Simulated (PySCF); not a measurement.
Gas-phase reaction: (CH₃)₃N + C₄H₁₀ (n-butane) ⇌ HNC + 6 CH₃

Computed with PySCF and rigid-rotor harmonic-oscillator thermochemistry at 1 bar. † marks an energy on the PBE0/def2-TZVP geometry and frequencies; other levels use their own. MP2 and CCSD(T) freeze the core. 6-31G* has spherical d functions here. Open shells (unrestricted): CH₃ (multiplicity 2); the rest are closed-shell singlets. B3LYP is the form with VWN-RPA correlation. MP2 isn't extrapolated to the basis-set limit. CCSD(T) isn't extrapolated to the basis-set limit.

| level | ΔH°(298 K), kJ |
|---|---|
| B3LYP/def2-TZVP† | ? |
| BLYP/def2-TZVP† | ? |
| CCSD(T)/def2-SVP† | 1205 |
| HF/6-31G* | 807 |
| HF/def2-TZVP† | 753 |
| MP2/def2-SVP† | 1256 |
| PBE/def2-SVP | 1311 |
| PBE/def2-TZVP† | ? |
| PBE0/def2-TZVP | ? |
| ωB97M-V/def2-TZVP† | 1234 |

**Question.** Fill in the missing entries.

**Answer.** 
- B3LYP/def2-TZVP†, ΔH°(298 K), kJ: 1121
- BLYP/def2-TZVP†, ΔH°(298 K), kJ: 1080
- PBE/def2-TZVP†, ΔH°(298 K), kJ: 1228
- PBE0/def2-TZVP, ΔH°(298 K), kJ: 1222
